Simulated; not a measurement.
## Sensitivity of the G0W0 gap of MoSO (2H monolayer (Janus))

A base run on MoSO (2H monolayer (Janus)), then changed inputs.

Main program and level: unnamed code; G0W0 on PBE, plane waves, PAW; PAW set soft_1.

**1. Starting point**

The cell holds 3 atoms: 1 Mo, 1 O and 1 S. Its edges and angles: a = 3.000 Å, b = 3.000 Å, c = 28.800 Å, α = 90.0°, β = 90.0°, γ = 120.0°. Vacuum lies along c.

The structure was relaxed with PBE. The runs that relaxed it are not among those shown. The Coulomb interaction is cut off across the vacuum.

**2. The base run: 6×6×1 mesh, 202 empty bands, screening to 54 eV, PAW set soft_1 files**

Now the one-shot GW correction: screening in the RPA, then the self-energy of the levels asked for. This step takes PAW set soft_1 files.

input.yaml

```yaml
crystal:
  lattice:
    - [3.0000149636, 0.0, 0.0]
    - [-1.5000074818, 2.5980891702, 0.0]
    - [0.0, 0.0, 28.8]
  atoms:
    - { symbol: Mo, position: [0.3333333333, 0.6666666667, 0.5083329186] }
    - { symbol: O, position: [0.6666666667, 0.3333333333, 0.5482210235] }
    - { symbol: S, position: [0.6666666667, 0.3333333333, 0.4517789765] }
  periodic: [true, true, false]
kpoints:
  mp_grid: { grid: [6, 6, 1] }
hamiltonian:
  xc: pbe
  pseudopotentials: { kind: paw, paw: { folder: soft_1 } }
scf:
  occupations: { method: fixed }
gw:
  n_empty_bands: 202
  ecut_chi: 54.0
  qp_bands: [v2, c2]
  qp_kpoints: band_edges
  screening: { model: contour_deformation }
```

The run is started by

```
$ dft run input.yaml --threads 4 --pin off --max-ram 17510MiB --backend cpu --events-out ev --progress --plain --runs-dir out
```

Numbers of over 12 decimals in the logs are rounded to 6 here.

Output:

```text
Engine: dft, aarch64-unknown-linux-gnu
Pseudopotentials: kind: paw
Pseudopotential: Mo, paw, valence charge 14, recommended cutoff 420 eV (normal), soft_1/Mo.paw
Pseudopotential: O, paw, valence charge 6, recommended cutoff 420 eV (normal), soft_1/O.paw
Pseudopotential: S, paw, valence charge 6, recommended cutoff 420 eV (normal), soft_1/S.paw
Functional definition: PBE
  parameter kappa = 0.804
  parameter beta = 0.066725
  exchange = pbe_x(kappa = kappa, mu = beta*pi^2/3)
  correlation = pbe_c(beta = beta)
Crystal: 3 atoms, lattice volume = 224.476 Å³
Basis set: ecut = 420 eV, 4249 PW (Γ)
Bands: 17, of which v1, the nominal top of the filled ones, is band 13 counted from 1 (12 counted from 0)
Symmetry: 6 space group operations
Space group: P3m1 (ITA 156), of the structure as read, at distance tolerance 6.1e-5 Å
k-points: 7 of 36 (time reversal used)
Non-local potential: Mo, projectors of the file, l = 0: 3, l = 1: 2, l = 2: 2, l = 3: 1
Non-local potential: O, projectors of the file, l = 0: 2, l = 1: 2, l = 2: 1
Non-local potential: S, projectors of the file, l = 0: 2, l = 1: 2, l = 2: 1
PAW form: soft (Blöchl's): semilocal exchange-correlation on the pseudo side does not see the compensation charge
PAW one-centre angular grid: Mo, 590 points (default); XC on 64 Gauss nodes
PAW one-centre angular grid: O, 110 points (default); XC on 64 Gauss nodes
PAW one-centre angular grid: S, 110 points (default); XC on 64 Gauss nodes
Initial density: superposition of atomic densities (neutral atoms: chi_scale 0, normalization atom)
Initial wavefunctions: pseudopotential atomic-orbital guess
Functional: x = pbe(κ = 0.804, μ = 0.219515), c = pbe(β = 0.066725)
SCF iter   1: F=—  HF=-6430.265821 eV  |F-HF|=—  |Δ(HF+E_count)|=         —  Δρ=7.08e-2  dr2=1.43e1  ethr=3.10e-3  ⟨swp⟩=7.7  Hψ=834  notcnv=0  defer=13
preconditioner: auto → none  [insulator: Δε(μ)=2.001 eV  Ē_g=10.981 eV  n_scr=16 (ndim 8)  ℏωp=10.5 eV  f_vac=0.774  ε∞_Penn≈1.9]
SCF iter   2: F=—  HF=-6433.497527 eV  |F-HF|=—  |Δ(HF+E_count)|=    3.23e0  Δρ=1.35e-1  dr2=6.81e1  ethr=3.10e-3  ⟨swp⟩=6.9  Hψ=568  notcnv=0  defer=13  recentre
SCF iter   3: F=—  HF=-6428.097557 eV  |F-HF|=—  |Δ(HF+E_count)|=    5.40e0  Δρ=3.50e-2  dr2=7.25e0  ethr=3.10e-3  ⟨swp⟩=5.7  Hψ=500  notcnv=0  defer=11
SCF iter   4: F=—  HF=-6427.209993 eV  |F-HF|=—  |Δ(HF+E_count)|=   8.88e-1  Δρ=1.96e-2  dr2=1.15e0  ethr=3.10e-3  ⟨swp⟩=4.9  Hψ=326  notcnv=0  defer=13
SCF iter   5: F=—  HF=-6427.007389 eV  |F-HF|=—  |Δ(HF+E_count)|=   2.03e-1  Δρ=9.77e-3  dr2=7.74e-2  ethr=3.10e-3  ⟨swp⟩=3.6  Hψ=315  notcnv=0  defer=13
SCF iter   6: F=—  HF=-6426.997726 eV  |F-HF|=—  |Δ(HF+E_count)|=   9.66e-3  Δρ=2.36e-3  dr2=4.20e-2  ethr=2.98e-4  ⟨swp⟩=4.0  Hψ=293  notcnv=0  defer=14
[...]
E_nonlocal   = 233.637361
  E_hartree    = 23685.142896
  E_xc         = -336.587767
  E_vxc        = -393.601539  (∫ρ·V_xc dr)
  E_paw        = -3981.606073  (= ΣΔE_a)
  E_vpaw       = -210.581187  (= ΣTr[D̂ρ^β])
  E_aug_tail   = 0.000820  (compensation charges beyond the density's cutoff)
  E_ewald      = 21582.512904
  E_smearing   = -0.000000  (= −TS)
  E_closure    = -0.000000  (closes the sum)
  Σ components = -6426.993180   (vs F -6426.993180, Δ=0.00e0)
--- Band table (eV; the first three rows and the last of 7) ---
  k-point 0: bands = [... 9 lower, -9.0323, -8.0048, -8.0048, -5.7971, -3.7557, -3.7557, -3.1656, -3.1656]
  k-point 1: bands = [... 9 lower, -9.4229, -8.3356, -8.2978, -6.3447, -4.0061, -3.7560, -3.4924, -2.8113]
  k-point 2: bands = [... 9 lower, -10.5019, -8.5617, -8.1978, -7.1881, -4.0529, -3.8591, -2.8709, -2.0517]
  k-point 6: bands = [... 9 lower, -10.5547, -9.6028, -8.8156, -6.8360, -4.7091, -3.0231, -2.5168, -1.8232]
--- G₀W₀: contour deformation, 7 samples at zero and on the imaginary axis and 2 off it, 36 q-points, 202 empty bands' worth ---
  eigenvalues of the whole cell's RPA ε∞ on this k-mesh (on a slab, of 1 + 4πα/V) = 1.1441, 3.6131, 3.6131; static W/v taken at q = 0 is 0.493267
  bands read: the sum over 215 bands ends inside a degenerate multiplet in 1 slot, whose members it reads at an even weight; the widest, k=0: bands 215 to 216 (counted from 1) at 1/2 each
  gw.qp_kpoints: band_edges: 6 of 7 stored k-points solved, in 1 pass; an edge of the gap read off the rows below is read off those points alone
    valence top: of the k-points left out ik 5 came nearest to being solved in a further pass, in band 13 (counted from 1, as in the quasiparticle table): it holds the edge there only if its correction is more favourable than any solved in that band by at least 1.172 eV; those differ by 0.139 eV
    conduction bottom: of the k-points left out ik 5 came nearest to being solved in a further pass, in band 14 (counted from 1, as in the quasiparticle table): it holds the edge there only if its correction is more favourable than any solved in that band by at least 0.484 eV; those differ by 0.153 eV
    ik  band        ε_KS         Σx   Σc(E_QP)       V_xc       Z   E_QP_lin       E_QP  E_QP is
     0    12     -8.0048   -21.1027     1.9586   -19.2577  0.7166    -7.8920    -7.8912  root
     0    13     -5.7971   -21.3376     1.5341   -19.9978  0.7148    -5.6035    -5.6028  root
     0    14     -3.7557   -16.6887    -3.9109   -21.7103  0.7124    -2.5994    -2.6449  root
     0    15     -3.7557   -16.6887    -3.9109   -21.7103  0.7124    -2.5994    -2.6449  root
     1    12     -8.2978   -20.5684     2.0020   -18.6265  0.7155    -8.2379    -8.2378  root
     1    13     -6.3447   -21.8748     1.8525   -20.2089  0.7114    -6.1588    -6.1581  root
     1    14     -4.0061   -14.4929    -3.8093   -19.2749  0.7227    -3.0003    -3.0334  root
     1    15     -3.7560   -16.2713    -3.6706   -20.9843  0.7107    -2.6715    -2.7135  root
[...]
6    12     -8.8156   -22.7556     3.8755   -18.8000  0.6785    -8.8960    -8.8957  root
     6    13     -6.8360   -20.2551     0.9958   -19.4652  0.7223    -6.6309    -6.6301  root
     6    14     -4.7091   -16.5380    -3.5598   -21.1175  0.7182    -3.6534    -3.6894  root
     6    15     -3.0231   -14.0651    -4.3586   -19.4439  0.7096    -1.9614    -2.0029  root
[key lines of the parts left out:]
SCF converged after 13 iterations
Free energy (F): -6426.993180 eV
Fermi energy:    -5.797092 eV
```

It took 34 s on 4 threads of Arm Neoverse V2, shared host; peak memory 1.4 GiB; 2 min of CPU time.

The column dr2 measures how far the density is from self-consistency, as an energy; F and HF (Harris–Foulkes) agree once it is small.

Numbers from this step:

```
bands summed                                 : 215
plane waves in the screening matrix          : 197
q-points in the mesh                         : 36
G0W0 gap on the mesh                         : 1.913 eV
k of the valence top                         : 0, 0, 0
k of the conduction bottom                   : 0.3333, 0.3333, 0
starting gap on the mesh                     : 1.088 eV
Z at the valence top                         : 0.7148
Z at the conduction bottom                   : 0.7182
least direct G0W0 gap on the computed points : 2.941 eV
```

The gap on the mesh goes from 1.09 eV to 1.91 eV, a correction of +0.83 eV. Between the two edge states, bare exchange in place of the xc potential would open the gap by 5.92 eV, and correlation takes back 5.09 eV.

**3. Variant: frequency model**

Edit input.yaml of step 2 so:

```diff
@@ -22,2 +22,2 @@
   qp_kpoints: band_edges
-  screening: { model: contour_deformation }
+  screening: { model: godby_needs }
```

Output:

```text
[...]
Crystal: 3 atoms, lattice volume = 224.476 Å³
Basis set: ecut = 420 eV, 4249 PW (Γ)
Bands: 17, of which v1, the nominal top of the filled ones, is band 13 counted from 1 (12 counted from 0)
[... 1 set-up line left out ...]
[...]
k-points: 7 of 36 (time reversal used)
[...]
SCF iter   1: F=—  HF=-6430.265821 eV  |F-HF|=—  |Δ(HF+E_count)|=         —  Δρ=7.08e-2  dr2=1.43e1  ethr=3.10e-3  ⟨swp⟩=7.7  Hψ=834  notcnv=0  defer=13
[...]
SCF iter  13: F=-6426.993180 eV  HF=-6426.993180 eV  |F-HF|=7.67e-9  |Δ(HF+E_count)|=   3.32e-8  Δρ=1.36e-6  dr2=8.37e-9  ethr=3.85e-10  ⟨swp⟩=10.1  Hψ=805  notcnv=0
SCF 1 converged in 13 iterations: F = -6426.993180 eV  dr2 = 8.37e-9
[...]
NSCF: frozen V_eff on 7 k-points
G₀W₀ screening: q 1/7
[... further progress lines ...]
SCF converged after 13 iterations
Free energy (F): -6426.993180 eV
[...]
Internal energy: -6426.993180 eV  (E = F + TS)
E sigma→0 (E₀):  -6426.993180 eV
Fermi energy:    -5.797092 eV
[...]
--- Band table (eV; the first three rows and the last of 7) ---
  k-point 0: bands = [... 9 lower, -9.0323, -8.0048, -8.0048, -5.7971, -3.7557, -3.7557, -3.1656, -3.1656]
  k-point 1: bands = [... 9 lower, -9.4229, -8.3356, -8.2978, -6.3447, -4.0061, -3.7560, -3.4924, -2.8113]
  k-point 2: bands = [... 9 lower, -10.5019, -8.5617, -8.1978, -7.1881, -4.0529, -3.8591, -2.8709, -2.0517]
  k-point 6: bands = [... 9 lower, -10.5547, -9.6028, -8.8156, -6.8360, -4.7091, -3.0231, -2.5168, -1.8232]
--- G₀W₀: ω_p = 35.0244 eV, 36 q-points, 202 empty bands' worth ---
[...]
GN-PPA: 369630/1489861 pairs with Re ω̃² < 0 across q-mesh
[...]
0    12     -8.0048   -21.1027     1.9283   -19.2577  0.7787    -7.9215    -7.9215  root
     0    13     -5.7971   -21.3376     1.5517   -19.9978  0.7780    -5.5854    -5.5851  root
     0    14     -3.7557   -16.6887    -3.7560   -21.7103  0.7773    -2.4787    -2.4901  root
     0    15     -3.7557   -16.6887    -3.7560   -21.7103  0.7773    -2.4787    -2.4901  root
     1    12     -8.2978   -20.5684     1.9542   -18.6265  0.7789    -8.2856    -8.2856  root
     1    13     -6.3447   -21.8748     1.8570   -20.2089  0.7754    -6.1537    -6.1534  root
     1    14     -4.0061   -14.4929    -3.6975   -19.2749  0.7849    -2.9133    -2.9217  root
     1    15     -3.7560   -16.2713    -3.5057   -20.9843  0.7772    -2.5385    -2.5486  root
[...]
6    12     -8.8156   -22.7556     3.8130   -18.8000  0.7646    -8.9583    -8.9581  root
     6    13     -6.8360   -20.2551     0.9567   -19.4652  0.7816    -6.6693    -6.6691  root
     6    14     -4.7091   -16.5380    -3.4360   -21.1175  0.7825    -3.5572    -3.5655  root
     6    15     -3.0231   -14.0651    -4.2058   -19.4439  0.7831    -1.8392    -1.8500  root
```

Elapsed: 33 s, on 4 threads; peak memory 1.4 GiB.

The G0W0 gap on the mesh is 2.020 eV.

Against the base:

| setting | base | variant |
| --- | --- | --- |
| frequency model | contour deformation | plasmon pole |

```csv
quantity,variant,base
starting gap on the mesh,1.088,1.088
G0W0 gap on the mesh,2.020,1.913
least direct G0W0 gap on the computed points,3.095,2.941
Z at the valence top,0.778,0.715
Z at the conduction bottom,0.782,0.718
```

**4. Outcome**

```yaml
base: 1.91 eV, 34 s
frequency_model: 2.02 eV, 33 s
```

What this shows: Frequency model: the gap moves by +0.11 eV. All runs here use a coarse mesh and modest cutoffs; they test settings and are not final values. The mesh in the plane is coarse for a sheet; gap and any exciton binding can still move on denser ones. The many-body steps are scalar-relativistic: spin-orbit coupling is not in them.

[Paths, hosts, dates, memory and timing lines, banners, echoed tables and standing remarks are left out of the program output.]

[Logs are printed without paths, hosts, clocks, repeated set-up lines and the standing remarks that a program may print on its own settings, such as how far it seeks lower states.]

[Runs of the session that timed out or met a known fault of the program may be left out.]

[Cells called generated may have been cut or substituted from an entry of the Crystallography Open Database or the Materials Project.]

[Hosts, paths, dates, database ids (printed as entryN), source tags and the programs' standing remarks are cut or masked in the printed files.]
